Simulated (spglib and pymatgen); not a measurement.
# Mn₃O₄ in Pbcm

```cif
data_Mn12O16
_chemical_formula_sum 'Mn12 O16'
_space_group_name_H-M_alt 'Pbcm'
_space_group_IT_number 57
_space_group_name_Hall '-P 2c 2b'
_cell_length_a 3.06985
_cell_length_b 9.95322
_cell_length_c 9.72508
_cell_angle_alpha 90.000
_cell_angle_beta 90.000
_cell_angle_gamma 90.000
loop_
_atom_site_label
_atom_site_type_symbol
_atom_site_symmetry_multiplicity
_atom_site_Wyckoff_symbol
_atom_site_fract_x
_atom_site_fract_y
_atom_site_fract_z
_atom_site_occupancy
Mn1 Mn 4 d 0.70455 0.14330 0.25000 1
Mn2 Mn 8 e 0.21515 0.38580 0.07000 1
O1 O 4 c 0.63475 0.25000 0.00000 1
O2 O 4 d 0.20495 0.29860 0.25000 1
O3 O 8 e 0.20735 0.02920 0.11180 1
```

How many optical modes are there at Γ, of which symmetry, and which show in IR and Raman spectra?

Point group mmm, 28 atoms in the primitive cell, 84 modes. Γ = 11Ag + 12B1g + 10B2g + 9B3g + 9Au + 10B1u + 12B2u + 11B3u. Acoustic: B1u + B2u + B3u. IR active: 9B1u + 11B2u + 10B3u. Raman active: 11Ag + 12B1g + 10B2g + 9B3g. Silent: 9Au. (Labels as in phonopy's character tables, standard setting.)

Coordinates from mp-20141 of the Materials Project (computed, not measured). (spglib and pymatgen; tolerance 0.01 Å.)
